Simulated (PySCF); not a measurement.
Gas-phase reaction: 4 GeH2Cl2 → 2 GeH4 + Cl2 + 2 GeCl3

Energies from PySCF, thermal terms from the rigid-rotor harmonic-oscillator model, ideal gas at 1 bar. † marks an energy on the PBE0/def2-TZVP geometry and frequencies; other levels use their own. CCSD(T) freezes the core. 6-31G* has spherical d functions here. Open shells (unrestricted): GeCl3 (multiplicity 2); the rest are closed-shell singlets. B3LYP is the form with VWN-RPA correlation. Ge: all electrons, no relativistic terms. GeCl3: computed as isolated molecules; such fragments, hydroxides, amides, oligomers or adducts are transient or little studied in the gas. CCSD(T) isn't extrapolated to the basis-set limit. The harmonic model lacks anharmonicity and excited electronic states, which grow with temperature; levels with a mode under 35 cm⁻¹ are left out.

```
level              ΔE electronic, kJ  ΔH°(298 K), kJ  ΔS°(298 K), J/K  ΔG°(1600 K), kJ
-----------------  -----------------  --------------  ---------------  ---------------
B3LYP/def2-TZVP†                 496             486              126              292
CCSD(T)/def2-SVP†                555             546              126              352
HF/6-31G*                        551             539              125              345
HF/def2-TZVP†                    539             530              126              336
M06-2X/def2-TZVP†                554             544              126              350
PBE/def2-TZVP†                   482             473              126              279
PBE0/def2-SVP†                   543             534              126              340
LDA/def2-TZVP†                   521             512              126              318
```
ΔH° is lowest at PBE/def2-TZVP† and highest at CCSD(T)/def2-SVP†. No reference value is set beside these.
